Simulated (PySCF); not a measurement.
Gas-phase reaction: 3 CH₃SiH + C₃H₄ (propyne) ⇌ H₃SiCCH + 2 (CH₃)₂Si

Method: PySCF energies plus ideal-gas RRHO corrections (1 bar). † marks an energy on the PBE0/def2-TZVP geometry and frequencies. MP2 and CCSD(T) freeze the core. All species are closed-shell singlets. No R ln 2 is added for the mirror-image form of (CH₃)₂Si. CH₃SiH, (CH₃)₂Si: computed as isolated molecules; such fragments, hydroxides, amides, oligomers or adducts are transient or little studied in the gas. MP2 isn't extrapolated to the basis-set limit; its ΔH°(298 K) is -280.8 kJ in def2-SVP and -305.2 kJ in def2-TZVPP. CCSD(T) isn't extrapolated to the basis-set limit; its ΔH°(298 K) is -256.0 kJ in def2-SVP and -281.3 kJ in def2-TZVPP. The harmonic model lacks anharmonicity and excited electronic states, which grow with temperature; levels with a mode under 35 cm⁻¹ are left out. Internal rotation in CH₃SiH, (CH₃)₂Si is treated as a harmonic vibration of one conformer, which makes the entropy rough.

| level | ΔE electronic, kJ | ΔH°(298 K), kJ | ΔS°(298 K), J/K | ΔG°(1400 K), kJ |
|---|---|---|---|---|
| BLYP/def2-TZVP† | -260 | -251 | -168 | -29 |
| CCSD(T)/def2-SVP† | -265 | -256 | -168 | -34 |
| CCSD(T)/def2-TZVPP† | -290 | -281 | -168 | -59 |
| MP2/def2-SVP† | -290 | -281 | -168 | -59 |
| PBE0/def2-QZVP† | -293 | -284 | -168 | -62 |
| ωB97M-V/def2-TZVP† | -289 | -280 | -168 | -58 |
ΔH° is lowest at PBE0/def2-QZVP† and highest at BLYP/def2-TZVP†. No reference value is set beside these.
